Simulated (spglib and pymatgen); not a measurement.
# BaLaB12 structure problem

The cell below is in an arbitrary setting: basis, origin, orientation and order of atoms are not standard.

```xyz
14
Lattice="4.2077 0.0000 8.4289 4.2077 4.2077 0.0000 0.0000 0.0000 8.4289" Properties=species:S:1:pos:R:3 pbc="T T T"
B      3.9448     1.7096     8.8446
B      5.1972     1.7096    10.1128
B      3.9448     2.9620    10.1128
B      3.9448     0.4572    10.1128
B      5.1972     1.7096    14.2556
B      2.6924     1.7096     5.8268
B      3.9448     1.7096     4.5890
B      3.9448     1.7096    11.3506
B      3.9448     2.9620     5.8268
B      3.9448     0.4572    14.2556
B      2.6924     1.7096    10.1128
B      3.9448     1.7096     7.0951
Ba     6.0487     3.8134     7.9698
La     6.0487     3.8134    12.1842
```

**Question.** Reduce this cell to its standard setting and name the space group.

**Answer.** Tetragonal, point group 4/mmm, Pearson symbol tP14; the primitive cell holds 14 atoms. Sites, in one of the equivalent choices of origin:

Space group P4/mmm (No. 123); a = 4.2077 Å, b = 4.2077 Å, c = 8.4289 Å, α = 90.00°, β = 90.00°, γ = 90.00°

```json
[
 {"atom": "Ba", "site": "1a", "symmetry": "4/mmm", "x": "0.0000", "y": "0.0000", "z": "0.0000"},
 {"atom": "La", "site": "1b", "symmetry": "4/mmm", "x": "0.0000", "y": "0.0000", "z": "0.5000"},
 {"atom": "B", "site": "8t", "symmetry": ".m.", "x": "0.2024", "y": "0.5000", "z": "0.2542"},
 {"atom": "B", "site": "2h", "symmetry": "4mm", "x": "0.5000", "y": "0.5000", "z": "0.4011"},
 {"atom": "B", "site": "2h", "symmetry": "4mm", "x": "0.5000", "y": "0.5000", "z": "0.1038"}
]
```

Coordinates from mp-1227841 of the Materials Project (computed, not measured). Analysis: spglib and pymatgen, 0.01 Å.
